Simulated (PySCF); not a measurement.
Gas-phase reaction: 3 H₂SiNH ⇌ trisilylamine + N₂

Computed with PySCF and rigid-rotor harmonic-oscillator thermochemistry at 1 bar. † marks an energy on the PBE0/def2-TZVP geometry and frequencies; other levels use their own. All species are closed-shell singlets. B3LYP is the form with VWN-RPA correlation. H₂SiNH: computed as isolated molecules; such fragments, hydroxides, amides, oligomers or adducts are transient or little studied in the gas.

PBE0/def2-TZVP gives ΔH°(298 K) = -568 kJ.

Q: What do PBE/def2-TZVP†, B3LYP/def2-TZVP†, PBE/def2-SVP give?

A: PBE/def2-TZVP†: -511 kJ; B3LYP/def2-TZVP†: -541 kJ; PBE/def2-SVP: -538 kJ. For scale, ΔH°(298 K) is -568 kJ at this level, -592 kJ at ωB97M-V/def2-TZVP†, and runs from -738 to -489 kJ over the 17 levels computed († marks an energy on the PBE0/def2-TZVP geometry).
